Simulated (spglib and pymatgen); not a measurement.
## ErMg$_{3}$ structure problem

The cell below is in an arbitrary setting: basis, origin, orientation and order of atoms are not standard.

```cif
data_ErMg3
_chemical_formula_sum 'Er1 Mg3'
_space_group_name_H-M_alt 'P 1'
_space_group_IT_number 1
_cell_length_a 5.12720
_cell_length_b 8.88057
_cell_length_c 5.12720
_cell_angle_alpha 106.779
_cell_angle_beta 90.000
_cell_angle_gamma 30.000
loop_
_space_group_symop_operation_xyz
  'x, y, z'
loop_
_atom_site_label
_atom_site_type_symbol
_atom_site_fract_x
_atom_site_fract_y
_atom_site_fract_z
_atom_site_occupancy
Er1 Er 0.74168 0.71575 0.95511 1
Mg1 Mg 0.49168 0.21575 0.20511 1
Mg2 Mg 0.99168 0.21575 0.70511 1
Mg3 Mg 0.24168 0.71575 0.45511 1
```

Question: What is the symmetry of this crystal? Give space group, standard cell and sites.

Answer: Cubic, point group m-3m, Pearson symbol cF16; the primitive cell holds 4 atoms. Sites, in one of the equivalent choices of origin:

Space group Fm-3m (No. 225); a = b = c = 7.2509 Å, α = β = γ = 90.00°

```tsv
atom	site	symmetry	x	y	z
Er	4a	m-3m	0.0000	0.0000	0.0000
Mg	8c	-43m	0.2500	0.2500	0.2500
Mg	4b	m-3m	0.5000	0.5000	0.5000
```

Coordinates from mp-862681 of the Materials Project (computed, not measured). Worked out with spglib and pymatgen to 0.01 Å.
